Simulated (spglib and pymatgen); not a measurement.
Cd₄Te₃Se: orthorhombic, a = 4.5719 Å, b = 9.1541 Å, c = 6.4310 Å, α = 90.00°, β = 90.00°, γ = 90.00°.

Problem. Compute d for (032) and (113) and their interplanar angle.

Solution. d(032) = 2.213 Å, d(113) = 1.899 Å, angle between normals 40.5°; both lie in the zone [7 2 -3].

Problem. Compute d for (1 -1 3) and (231) and their interplanar angle.

Solution. d(1 -1 3) = 1.899 Å, d(231) = 1.760 Å, angle between normals 63.7°; both lie in the zone [-2 1 1].

Problem. Give the spacings of the planes (331) and (-1 -2 3) and the angle between them.

Solution. d(331) = 1.334 Å, d(-1 -2 3) = 1.787 Å, angle between normals 109.9°; both lie in the zone [11 -10 -3].

Structure: Materials Project mp-1226783, relaxed with DFT. (spglib and pymatgen; tolerance 0.01 Å.)
